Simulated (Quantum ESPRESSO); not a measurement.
Output of a Quantum ESPRESSO run (abridged):

```
     Message from routine setup:
     using ibrav=0 with symmetry is DISCOURAGED, use correct ibrav instead
     G-vector sticks info
     --------------------
     sticks:   dense  smooth     PW     G-vecs:    dense   smooth      PW
     Sum         805     649    187                68539    49025    7687

     bravais-lattice index     =            0
     lattice parameter (alat)  =       7.6574  a.u.
     unit-cell volume          =    1435.3342 (a.u.)^3
     number of atoms/cell      =            6
     number of atomic types    =            2
     number of electrons       =        60.00
     number of Kohn-Sham states=           36
     kinetic-energy cutoff     =      40.0000  Ry
     charge density cutoff     =     200.0000  Ry
     scf convergence threshold =      1.0E-10
     mixing beta               =       0.4000
     number of iterations used =            8  plain     mixing
     Exchange-correlation=  SLA  PZ   NOGX NOGC
                           (   1   1   0   0   0   0   0)

     crystal axes: (cart. coord. in units of alat)
               a(1) = (   1.000000   0.000000   0.000000 )
               a(2) = (  -0.500000   0.866025   0.000000 )
               a(3) = (   0.000000   0.000000   3.691324 )

     reciprocal axes: (cart. coord. in units 2 pi/alat)
               b(1) = (  1.000000  0.577350 -0.000000 )
               b(2) = (  0.000000  1.154701  0.000000 )
               b(3) = (  0.000000 -0.000000  0.270906 )

     ./sr_lda_v1.uspp.F.UPF
     Pseudo is Ultrasoft + core correction, Zval = 10.0
     Using radial grid of  883 points,  6 beta functions with:
     Q(r) pseudized with  6 coefficients,  rinner =    1.400   1.400   1.400
                                                       1.400   1.400

     ./mg_lda_v1.4.uspp.F.UPF
     Pseudo is Ultrasoft, Zval = 10.0
     Using radial grid of  821 points,  7 beta functions with:
   [... lines left out ...]

   Crystallographic axes

     site n.     atom                  positions (cryst. coord.)
         1        Sr     tau(   1) = (  0.6666667  0.3333333  0.1820800  )
         2        Sr     tau(   2) = (  0.6666667  0.3333333  0.8179200  )
         3        Mg     tau(   3) = (  0.6666667  0.3333333  0.5000000  )
         4        Mg     tau(   4) = (  0.0000000  0.0000000  0.3670600  )
         5        Mg     tau(   5) = (  0.0000000  0.0000000  0.6329400  )
         6        Mg     tau(   6) = (  0.0000000  0.0000000  0.0000000  )

     number of k points=    16  Marzari-Vanderbilt smearing, width (Ry)=  0.0147
                       cart. coord. in units 2pi/alat
        k(    1) = (   0.0000000   0.0000000   0.0000000), wk =   0.0204082
        k(    2) = (   0.0000000   0.0000000  -0.1354528), wk =   0.0204082
        k(    3) = (   0.0000000   0.1649572   0.0000000), wk =   0.1224490
   [... 13 lines left out ...]

     Dense  grid:    68539 G-vectors     FFT dimensions: (  36,  36, 128)

     Smooth grid:    49025 G-vectors     FFT dimensions: (  32,  32, 120)

     Initial potential from superposition of free atoms

     starting charge      58.7451, renormalised to      60.0000

     negative rho (up, down):  1.303E-01 0.000E+00
     Self-consistent Calculation

     iteration #  1     ecut=    40.00 Ry     beta= 0.40
     Davidson diagonalization with overlap

---- Real-time Memory Report at c_bands before calling an iterative solver
           280 MiB given to the printing process from OS
           111 MiB allocation reported by mallinfo(arena+hblkhd)
------------------
     ethr =  1.00E-02,  avg # of iterations =  5.1

     negative rho (up, down):  1.291E-01 0.000E+00

     total energy              =    -637.03029090 Ry
     estimated scf accuracy    <       6.63611581 Ry

     iteration #  2     ecut=    40.00 Ry     beta= 0.40
     Davidson diagonalization with overlap

---- Real-time Memory Report at c_bands before calling an iterative solver
           359 MiB given to the printing process from OS
           135 MiB allocation reported by mallinfo(arena+hblkhd)
------------------
     ethr =  1.00E-02,  avg # of iterations =  5.2

     negative rho (up, down):  1.292E-01 0.000E+00

     total energy              =    -638.93107421 Ry
   [... lines left out ...]
     estimated scf accuracy    <       9.36995331 Ry

   [... 12 blocks of this kind left out ...]

     iteration # 16     ecut=    40.00 Ry     beta= 0.40
     Davidson diagonalization with overlap

---- Real-time Memory Report at c_bands before calling an iterative solver
           367 MiB given to the printing process from OS
           147 MiB allocation reported by mallinfo(arena+hblkhd)
------------------
     ethr =  1.79E-12,  avg # of iterations =  5.1

     negative rho (up, down):  1.325E-01 0.000E+00

     total energy              =    -640.58304248 Ry
     estimated scf accuracy    <          3.1E-09 Ry

     iteration # 17     ecut=    40.00 Ry     beta= 0.40
     Davidson diagonalization with overlap

---- Real-time Memory Report at c_bands before calling an iterative solver
           367 MiB given to the printing process from OS
           147 MiB allocation reported by mallinfo(arena+hblkhd)
------------------
     ethr =  1.79E-12,  avg # of iterations =  1.9

     negative rho (up, down):  1.325E-01 0.000E+00
     End of self-consistent calculation

          k = 0.0000 0.0000 0.0000 (  6171 PWs)   bands (ev):

   -71.1120 -70.9895 -70.9894 -70.9480 -38.5472 -38.5472 -38.5344 -38.4238
   -38.4238 -38.4229 -38.4229 -38.4178 -38.4157 -38.3800 -38.3800 -38.3774
   -31.5959 -31.5958 -13.6544 -13.6480 -13.5111 -13.5111 -13.5109 -13.5109
    -0.9623   0.1196   0.4144   2.3370   2.4036   4.6761   5.5003   6.7216
     7.0440   7.0440   7.1229   7.1229

     occupation numbers
     1.0000   1.0000   1.0000   1.0000   1.0000   1.0000   1.0000   1.0000
     1.0000   1.0000   1.0000   1.0000   1.0000   1.0000   1.0000   1.0000
     1.0000   1.0000   1.0000   1.0000   1.0000   1.0000   1.0000   1.0000
     1.0000   1.0000   1.0000   1.0000   1.0000   0.0196   0.0000   0.0000
     0.0000   0.0000   0.0000   0.0000

          k = 0.0000 0.0000-0.1355 (  6164 PWs)   bands (ev):

   -71.1120 -70.9895 -70.9894 -70.9480 -38.5472 -38.5472 -38.5344 -38.4238
   -38.4238 -38.4229 -38.4229 -38.4178 -38.4157 -38.3800 -38.3800 -38.3774
   -31.5959 -31.5958 -13.6544 -13.6480 -13.5111 -13.5111 -13.5109 -13.5109
    -0.9433  -0.1004   0.8984   1.4707   3.4736   3.8743   6.1783   6.3266
     7.0459   7.0459   7.1208   7.1208

     occupation numbers
     1.0000   1.0000   1.0000   1.0000   1.0000   1.0000   1.0000   1.0000
     1.0000   1.0000   1.0000   1.0000   1.0000   1.0000   1.0000   1.0000
     1.0000   1.0000   1.0000   1.0000   1.0000   1.0000   1.0000   1.0000
     1.0000   1.0000   1.0000   1.0000   1.0000   1.0023   0.0000   0.0000
     0.0000   0.0000   0.0000   0.0000

   [... 14 blocks of this kind left out ...]

     the Fermi energy is     4.4537 ev

!    total energy              =    -640.58304248 Ry
     estimated scf accuracy    <          9.0E-11 Ry
     smearing contrib. (-TS)   =      -0.00006541 Ry
     internal energy E=F+TS    =    -640.58297707 Ry

     The total energy is F=E-TS. E is the sum of the following terms:
     one-electron contribution =    -526.49206887 Ry
     hartree contribution      =     253.95182196 Ry
     xc contribution           =    -101.56171191 Ry
     ewald contribution        =    -266.48101826 Ry

     convergence has been achieved in  17 iterations

     negative rho (up, down):  1.325E-01 0.000E+00

     Forces acting on atoms (cartesian axes, Ry/au):

     atom    1 type  1   force =     0.00000000    0.00000000    0.00469247
     atom    2 type  1   force =    -0.00000000   -0.00000000   -0.00469247
     atom    3 type  2   force =     0.00000000   -0.00000000    0.00000000
     atom    4 type  2   force =     0.00000000    0.00000000   -0.00061182
     atom    5 type  2   force =     0.00000000   -0.00000000    0.00061182
     atom    6 type  2   force =     0.00000000   -0.00000000    0.00000000

     Total force =     0.006692     Total SCF correction =     0.000041

     negative rho (up, down):  1.325E-01 0.000E+00
          total   stress  (Ry/bohr**3)                   (kbar)     P=      -15.27
  -0.00012099   0.00000000  -0.00000000          -17.80        0.00       -0.00
   0.00000000  -0.00012099   0.00000000            0.00      -17.80        0.00
  -0.00000000   0.00000000  -0.00006954           -0.00        0.00      -10.23

   JOB DONE.
```

**Question.** Write an input that gives this output.

**Answer.** Other spellings and defaults could give the same log, and not every line can be read from it. The input that was run (DFT, LDA (PZ), plane waves, GBRV 1.5 ultrasoft (LDA) pseudopotentials):

```fortran
&control
 calculation = 'scf',
 prefix = 'scf',
 outdir = './out',
 pseudo_dir = './',
 verbosity = 'high',
 tprnfor = .true.,
 tstress = .true.,
/
&system
 ibrav = 0,
 nat = 6,
 ntyp = 2,
 ecutwfc = 40,
 ecutrho = 200,
 occupations = 'smearing',
 smearing = 'cold',
 degauss = 0.0147,
/
&electrons
 conv_thr = 1.0d-10,
 mixing_beta = 0.4,
/
ATOMIC_SPECIES
Sr    87.6200  sr_lda_v1.uspp.F.UPF
Mg    24.3050  mg_lda_v1.4.uspp.F.UPF
ATOMIC_POSITIONS angstrom
Sr    2.0260549426    1.1697433665    2.7234889120
Sr    2.0260549426    1.1697433665   12.2341610880
Mg    2.0260549426    1.1697433665    7.4788250000
Mg    0.0000000000    0.0000000000    5.4903550090
Mg    0.0000000000    0.0000000000    9.4672949910
Mg    0.0000000000    0.0000000000    0.0000000000
K_POINTS automatic
7 7 2  0 0 0
CELL_PARAMETERS angstrom
   4.0521098852     0.0000000000     0.0000000000
  -2.0260549426     3.5092300995     0.0000000000
   0.0000000000     0.0000000000    14.9576500000
```

The starting cell comes from a database of computed structures (which also holds hypothetical and non-ambient phases and stackings), without a prior relaxation at this level.
